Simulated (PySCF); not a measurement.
Gas-phase reaction: 4 CH2NH ⇌ N2 + 2 NH + C4H10 (isobutane)

Energies from PySCF, thermal terms from the rigid-rotor harmonic-oscillator model, ideal gas at 1 bar. † marks an energy on the PBE0/def2-TZVP geometry and frequencies; other levels use their own. MP2 and CCSD(T) freeze the core. Open shells (unrestricted): NH (multiplicity 3); the rest are closed-shell singlets. CH2NH: computed as isolated molecules; such fragments, hydroxides, amides, oligomers or adducts are transient or little studied in the gas. MP2 isn't extrapolated to the basis-set limit; its ΔH°(298 K) is 156.3 kJ in def2-SVP and 212.0 kJ in def2-TZVPP. CCSD(T) isn't extrapolated to the basis-set limit. The harmonic model lacks anharmonicity and excited electronic states, which grow with temperature; levels with a mode under 35 cm⁻¹ are left out. Internal rotation in C4H10 (isobutane) is treated as a harmonic vibration of one conformer, which makes the entropy rough.

| level | ΔE electronic, kJ | ΔH°(298 K), kJ | ΔS°(298 K), J/K | ΔG°(1000 K), kJ |
|---|---|---|---|---|
| BLYP/def2-TZVP† | 318 | 300 | -62 | 347 |
| CCSD(T)/def2-SVP† | 173 | 154 | -62 | 201 |
| HF/def2-TZVP† | -81 | -100 | -62 | -53 |
| MP2/def2-SVP† | 174 | 156 | -62 | 203 |
| MP2/def2-TZVPP† | 230 | 212 | -62 | 259 |
| PBE/def2-SVP | 298 | 282 | -62 | 330 |
| PBE/def2-TZVP† | 302 | 284 | -62 | 331 |
| PBE0/def2-TZVP | 229 | 211 | -62 | 258 |
| ωB97M-V/def2-TZVP† | 242 | 224 | -62 | 271 |
| ωB97X-V/def2-TZVP† | 228 | 210 | -62 | 257 |
ΔH° is lowest at HF/def2-TZVP† and highest at BLYP/def2-TZVP†. No reference value is set beside these.
